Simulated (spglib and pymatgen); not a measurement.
## CeTeCl: one structure

Space group P4/nmm, origin choice 1 (No. 129); a = 4.492 Å, b = 4.492 Å, c = 8.261 Å, α = 90.00°, β = 90.00°, γ = 90.00°

```tsv
atom	site	symmetry	x	y	z
Ce	2c	4mm	0.5000	0.0000	0.2415
Te	2c	4mm	0.0000	0.5000	0.3632
Cl	2a	-4m2	0.0000	0.0000	0.0000
```

With the formal charges Ce +3, Te -2, Cl -1, give the electrostatic site potentials and the Ewald energy per formula unit.

Ewald energy -52.91 eV per CeTeCl (-5105 kJ/mol). Potentials: Ce (2c) -22.44 V, Te (2c) 14.04 V, Cl (2a) 10.43 V (zero of potential: the cell average). This is the point-charge term alone, without repulsion, polarisation or covalency.

Structure: Materials Project mp-1018667, relaxed with DFT. By spglib and pymatgen, symprec 0.01 Å.
